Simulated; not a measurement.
# The 1T-SbTeBr bilayer (AA) between two gates, part 2 of 2

How does the 1T-SbTeBr bilayer (AA) take up charge from its gate?

Plane-wave DFT, PBE-D3(BJ), built-in PAW.

So far, potential beyond the upper barrier and gate, less the barrier, from the Fermi level (eV): step 3 (gated layer, added electrons 0, start network) 3.96; step 4 (gated layer, added electrons 3×10¹³ per cm²) 2.48; step 11 (relaxing the charged layer, added electrons -15×10¹³ per cm²) 10.1.

### Step 12. Relaxing the charged layer, added electrons 15×10¹³ per cm²

Input file input.yaml:

```yaml
crystal:
  lattice:
    - [4.1702069506, 0.0, 0.0]
    - [-2.0851034753, 3.6115051583, 0.0]
    - [0.0, 0.0, 49.3864249758]
  atoms:
    - { symbol: Br, position: [0.6666666667, 0.3333333333, 0.3978826167] }
    - { symbol: Sb, position: [0.0, 0.0, 0.434481916] }
    - { symbol: Te, position: [0.3333333333, 0.6666666667, 0.4696783787] }
    - { symbol: Br, position: [0.6666666667, 0.3333333333, 0.5303840064] }
    - { symbol: Sb, position: [0.0, 0.0, 0.5669645731] }
    - { symbol: Te, position: [0.3333333333, 0.6666666667, 0.6021173833] }
  periodic: [true, true, false]
  symmetry: { detect: true }
total_charge: -0.22591
kpoints:
  mp_grid: { grid: [18, 18, 1] }
hamiltonian:
  xc: pbe
  dispersion: d3bj
scf:
  occupations: { method: fermi_dirac, width: 0.05 }
  convergence: { dr2_threshold: 1.0e-09 }
relax:
  f_tol: 0.003
  max_steps: 50
  constraints: [{ site: 3, fix: z }]
external_charges:
  - { charge: 0, barrier: 10, axis: 3, height: 33.236, sigma: 0.25 }
  - { charge: 0.112955, axis: 3, height: 34.736, sigma: 0.5 }
  - { charge: 0, barrier: 10, axis: 3, height: 16.15, sigma: 0.25 }
  - { charge: 0.112955, axis: 3, height: 14.65, sigma: 0.5 }
output:
  write_potential: true
  write_density: true
  volumetric_format: npy
```

The run is started by

```sh
$ dft run input.yaml --threads 4 --pin off --max-ram 12288MiB --backend cpu --events-out ev --progress --plain --runs-dir out
```

The job ended after 4.4 min (4 threads of Arm Neoverse N1, shared host; peak memory 1.8 GiB; 17 min of CPU time).

Step by step:

```csv
step,energy less that of the first step (eV),largest force component (eV/Å)
1,0.0000,0.3436
2,-0.0142,0.1222
3,-0.0155,0.0205
4,-0.0156,0.0010
```

The run keeps the 6 symmetry operations that it works with, so distortions that break them were not tested.

The atoms that moved most (Å):

```csv
atom,dx,dy,dz,length
Br1,0.000,0.000,-0.162,0.162
Te3,0.000,0.000,-0.089,0.089
Sb2,0.000,0.000,-0.081,0.081
Sb5,0.000,0.000,0.022,0.022
Te6,0.000,0.000,0.011,0.011
```

The relaxed structure:

```xyz
6
Lattice="4.1702 0.0000 0.0000 -2.0851 3.6115 0.0000 0.0000 0.0000 49.3864" Properties=species:S:1:pos:R:3
Br    2.0851    1.2038   19.4881
Sb    0.0000    0.0000   21.3763
Te    0.0000    2.4077   23.1063
Br    2.0851    1.2038   26.1938
Sb    0.0000    0.0000   28.0222
Te    0.0000    2.4077   29.7471
```

This step gave:

- energy at zero smearing: -32499.6243 eV
- potential beyond the upper barrier and gate, less the barrier, from the Fermi level: -1.519 eV

The relaxation took 4 steps and lowered the energy by 0.016 eV; the largest force on the free atoms ends at 0.0010 eV/Å.

### Step 13. The same run with other settings: scf.algorithm = "density_mixing"

A run with a changed input: it repeats the earlier run at 3 × 10¹³ added electrons per cm² with scf.algorithm to density_mixing.

input.yaml, the sections that differ from step 12:

```yaml
total_charge: -0.045182
kpoints:
  mp_grid: { grid: [30, 30, 1] }
  band_path:
    path: [[0, 0, 0], [0.5, 0, 0], [0.33333333, 0.33333333, 0], [0, 0, 0]]
    npoints: 16
scf:
  occupations: { method: fermi_dirac, width: 0.05 }
  convergence: { dr2_threshold: 1.0e-10 }
  algorithm: density_mixing
output:
  forces: true
  eigenvalues: true
  write_potential: true
  write_density: true
  volumetric_format: npy
external_charges:
  - { charge: 0, barrier: 10, axis: 3, height: 33.236, sigma: 0.25 }
  - { charge: 0.022591, axis: 3, height: 34.736, sigma: 0.5 }
  - { charge: 0, barrier: 10, axis: 3, height: 16.15, sigma: 0.25 }
  - { charge: 0.022591, axis: 3, height: 14.65, sigma: 0.5 }
# crystal, hamiltonian: as in step 12
# relax: removed
```

Elapsed: 5.5 min, on 4 threads; peak memory 2.6 GiB; 22 min of CPU time.

This step gave:

| Item | Value |
| --- | --- |
| energy at zero smearing | -32499.4060 eV |
| potential beyond the upper barrier and gate, less the barrier, from the Fermi level | 2.478 eV |

The electronic bands at the labelled points (eV, zero at the Fermi level):

```csv
point,band 35,band 36,band 37,band 38,band 39,band 40,band 41,band 42
Γ,-2.31,-1.69,-1.69,-1.27,-0.24,0.43,0.47,0.47
halfway,-2.51,-2.08,-2.01,-1.32,0.19,1.03,1.11,1.52
M,-2.91,-2.55,-2.26,-1.96,0.44,1.23,1.29,1.36
halfway,-2.75,-2.59,-2.19,-1.64,0.90,1.19,1.53,1.83
K,-2.78,-2.43,-2.33,-1.52,0.68,1.64,1.69,1.85
halfway,-2.54,-2.32,-1.87,-1.19,0.67,0.88,1.43,1.53
Γ,-2.31,-1.69,-1.69,-1.27,-0.24,0.43,0.47,0.47
```

Force by atom:

```csv
atom,x (eV/Å),y (eV/Å),z (eV/Å),size
Br1,0.0000,0.0000,-0.0472,0.0472
Sb2,0.0000,0.0000,0.0626,0.0626
Te3,0.0000,0.0000,-0.0135,0.0135
Br4,0.0000,0.0000,0.0001,0.0001
Sb5,0.0000,0.0000,0.0613,0.0613
Te6,0.0000,0.0000,-0.0754,0.0754
```

```csv
quantity,this run,earlier run,difference
"potential beyond the upper barrier and gate, less the barrier, from the Fermi level (eV)",2.478,2.478,0
```

Nothing in the table moves by 0.01 in its unit.

### Step 14. A changed input

This step: plane-wave DFT, PBE-D3(BJ), built-in PAW, but for the change named below.

An input spoilt on purpose, to show how the run answers: it repeats the earlier run at 3 × 10¹³ added electrons per cm² with magnetization.spin_polarized to yes please, and scf.max_iter set to 75.

input.yaml, as its differences from that of step 13:

```diff
@@ -26,3 +26,3 @@
   convergence: { dr2_threshold: 1.0e-10 }
-  algorithm: density_mixing
+  max_iter: 75
 output:
@@ -38 +38,3 @@
   - { charge: 0.022591, axis: 3, height: 14.65, sigma: 0.5 }
+magnetization:
+  spin_polarized: "yes please"
```

Elapsed: 0.03 s, on 4 threads; peak memory 0.023 GiB.

The run ended with an error.

The program's message: “Error: YAML parse error: error: line 40 column 19: invalid boolean (strict mode expects true/false)”

The fault put into the input: a value of the wrong type.

### Step 15. Outcome

```
gap with uncharged gates                       : 0.645 eV
gate voltage at 15×10¹³ holes per cm²          : -6.17 V
gate voltage at 15×10¹³ electrons per cm²      : +6.12 V
total capacitance near 11.5×10¹³ holes per cm² : 4.17 µF/cm²
```

In words: Putting 15×10¹³ holes per cm² on the layer takes -6.17 V on the gates; how far the Fermi level moves against the bands is taken for single layers without spin and with an even electron count alone. Between the first holes and the first electrons the voltage runs over 3.13 V: the drop across the plates for that charge, plus the way of the Fermi level through the region of the 0.65 eV gap. The zero of the voltage lies where the smearing puts the uncharged Fermi level. Plates 5 Å apart on both sides would give 3.54 µF/cm² in vacuum; the computed total runs from 2.9 to 4.46 µF/cm². A value over that of the plates means that the screening charge has its centre outside the outer atoms; a low density of states works the other way. Few carriers sample few k-points, so the slopes at the lowest densities depend on the mesh and on the temperature. The gates are charged sheets behind model barriers, not atoms. Spin-orbit coupling is left out, which matters for the bands of elements this heavy.

[Logs are printed without paths, hosts, clocks, repeated set-up lines and the standing remarks that a program may print on its own settings, such as how far it seeks lower states.]

[Hosts, paths, dates, database ids (printed as entryN), source tags and the programs' standing remarks are cut or masked in the printed files.]

[Maps of the electrostatic potential energy from the program leave out the sawtooth potential of an applied field or a dipole correction, so their vacuum need not be flat; planar profiles and work functions include it.]
